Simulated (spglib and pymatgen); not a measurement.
**KMnAs structure problem**

A powder of KMnAs is tetragonal.

Simulated powder pattern, Cu Kα, λ = 1.54184 Å (kinematic, ideal powder, no thermal factors, no anomalous dispersion; the 18 strongest lines at most, above 1 %, up to 2θ = 90°):

| 2θ (°) | I/Imax (%) |
|---|---|
| 11.10 | 100 |
| 23.20 | 17 |
| 28.88 | 17 |
| 30.34 | 81 |
| 31.03 | 13 |
| 36.79 | 56 |
| 41.30 | 48 |
| 42.90 | 14 |
| 44.98 | 22 |
| 50.30 | 16 |
| 52.10 | 33 |
| 54.79 | 18 |
| 59.84 | 15 |
| 67.05 | 13 |
| 72.34 | 13 |
| 77.88 | 8.6 |
| 85.47 | 9.2 |
| 85.50 | 9.6 |

**Question.** Assign Miller indices and find the cell.

**Answer.** Centring P, a = 4.372 Å, b = 4.372 Å, c = 7.975 Å, α = 90.00°, β = 90.00°, γ = 90.00°. Lines: 11.10° (001), 23.20° (101), 28.88° (110), 30.34° (102), 31.03° (111), 36.79° (112), 41.30° (200), 42.90° (201), 44.98° (113), 50.30° (104), 52.10° (212), 54.79° (114), 59.84° (220), 67.05° (214), 72.34° (312), 77.88° (313), 85.47° (314), 85.50° (206). The structure behind the pattern has space group P4/nmm, origin choice 1 (No. 129); the lines alone need not fix it.

Structure: Materials Project mp-21847, relaxed with DFT. (spglib and pymatgen; tolerance 0.01 Å.)
